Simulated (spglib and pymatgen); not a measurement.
Space group C2/c (No. 15); a = 17.765 Å, b = 14.632 Å, c = 10.455 Å, α = 90.00°, β = 96.73°, γ = 90.00°

| atom | site | symmetry | x | y | z |
|---|---|---|---|---|---|
| Cs | 4e | 2 | 0.0000 | 0.3949 | 0.2500 |
| Cs | 4e | 2 | 0.0000 | 0.0868 | 0.2500 |
| Cs | 8f | 1 | 0.0933 | 0.6922 | 0.1341 |
| Cs | 8f | 1 | 0.2177 | 0.0258 | 0.6874 |
| Sn | 8f | 1 | 0.1762 | 0.2582 | 0.0454 |
| Te | 8f | 1 | 0.1866 | 0.2339 | 0.3103 |
| Te | 8f | 1 | 0.4200 | 0.3706 | 0.0755 |
| Te | 8f | 1 | 0.3815 | 0.0696 | 0.0225 |

Primitive lattice vectors (Å):
```
 8.8827  -7.3158   0.0000
 8.8827   7.3158   0.0000
-1.2248   0.0000  10.3833
```

Problem. Compute the reciprocal basis b1, b2, b3 (a_i·b_j = 2π δ_ij).

Solution. rows in 1/Å:
```
 0.3537  -0.4294   0.0417
 0.3537   0.4294   0.0417
 0.0000   0.0000   0.6051
```

Zone volume 0.1838 Å⁻³.

Problem. Reduce the Γ-centred 3×3×4 Monkhorst–Pack mesh by symmetry and time reversal: how many points are left?

Solution. 14 of 36.

The structure is the DFT-relaxed one (GGA, GGA+U or r2SCAN) of Materials Project entry mp-1193021. (spglib and pymatgen; tolerance 0.01 Å.)
